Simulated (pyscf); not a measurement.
`[CH3][CH2][O][SiH2][OH]`, singlet

Gas-phase minimum from PySCF at ωB97X-D3(BJ)/def2-SVP, one conformer. H₃C–CH₂–O–SiH₂–OH lies 34.2 kcal/mol over its isomer H₃C–Si(CH₃)(OH)–OH, and others may lie lower still (electronic energy, ωB97M-D3(BJ)). 

```
O
C 1 1.4131
H 2 1.1025 1 107.24
H 2 1.1078 3 107.07 1 -118.39
C 2 1.5216 3 110.16 4 -119.58
H 5 1.1010 2 110.27 3 -63.39
H 5 1.1017 6 108.59 2 -121.62
H 5 1.1028 6 108.09 7 -116.86
Si 1 1.6603 2 125.24 3 -162.55
O 9 1.6564 1 109.12 2 148.77
H 10 0.9627 9 116.67 1 -51.23
H 9 1.4833 10 105.06 11 -172.34
H 9 1.4970 12 110.69 10 121.80
```

Properties at ωB97X-D3(BJ)/def2-SVP:

Harmonic wavenumbers, unscaled: 44, 58, 182, 206, 289, 326, 451, 668, 743, 767, 813, 842, 920, 948, 984, 997, 1117, 1180, 1216, 1327, 1391, 1436, 1469, 1482, 1510, 2223, 2299, 3036, 3063, 3116, 3157, 3171, 3935 cm⁻¹
Zero-point energy: 64.9 kcal/mol
Rotational symmetry number: 1
Entropy of this conformer at 298 K and 1 atm, rigid rotor and harmonic oscillator, modes under 100 cm⁻¹ raised to 100: 345.9 J/(mol K)
Dipole moment: 2.07 D

Single-point totals, which compare only within one level:

```csv
level,total energy (hartree)
ωB97X-D3(BJ)/def2-TZVP,-521.25539
PBE/def2-TZVP,-520.72455
r²SCAN/def2-TZVP,-521.00393
B3LYP-D3(BJ)/def2-TZVP,-521.20105
PBE0-D3(BJ)/def2-TZVP,-520.77794
M06-2X/def2-TZVP,-521.03769
ωB97M-D3(BJ)/def2-TZVP,-521.25065
```

The lowest mode is so soft that the shape along it may change with the basis. Soft torsions are taken as harmonic, which can shift the entropy by several J/(mol K).
